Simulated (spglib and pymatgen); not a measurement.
Simulated powder pattern, Cu Kα1, λ = 1.54056 Å (kinematic, ideal powder, no thermal factors, no anomalous dispersion; the 14 strongest lines at most, above 1 %, up to 2θ = 90°):

| 2θ (°) | I/Imax (%) |
|---|---|
| 17.39 | 15 |
| 28.40 | 48 |
| 28.61 | 100 |
| 30.47 | 49 |
| 34.58 | 16 |
| 35.20 | 13 |
| 41.52 | 20 |
| 43.29 | 8.6 |
| 44.20 | 19 |
| 48.52 | 17 |
| 55.89 | 24 |
| 57.95 | 8.9 |
| 61.98 | 8.8 |
| 68.45 | 9.7 |

Pick the candidate that matches the pattern.
A) HfSiO4, I4₁/amd, origin choice 1 (No. 141), a = b = 6.5534 Å, c = 5.9645 Å, α = β = γ = 90.00°
B) LaScSi, I4/mmm (No. 139), a = b = 4.3532 Å, c = 16.2853 Å, α = β = γ = 90.00°
C) In2Si2O7, C2/m (No. 12), a = 6.6538 Å, b = 8.6400 Å, c = 4.7174 Å, α = γ = 90.00°, β = 102.83°
D) Sc2Si2O7, C2/m (No. 12), a = 6.5204 Å, b = 8.5153 Å, c = 4.6915 Å, α = γ = 90.00°, β = 102.73°

D, Sc2Si2O7, C2/m (No. 12), a = 6.5204 Å, b = 8.5153 Å, c = 4.6915 Å, α = γ = 90.00°, β = 102.73°

Other candidates: HfSiO4, DFT-relaxed, Materials Project mp-4609; LaScSi, DFT-relaxed, Materials Project mp-1024951; In2Si2O7, DFT-relaxed, Materials Project mp-2874.

Structure: Materials Project mp-5594, relaxed with DFT. Analysis: spglib and pymatgen, 0.01 Å.
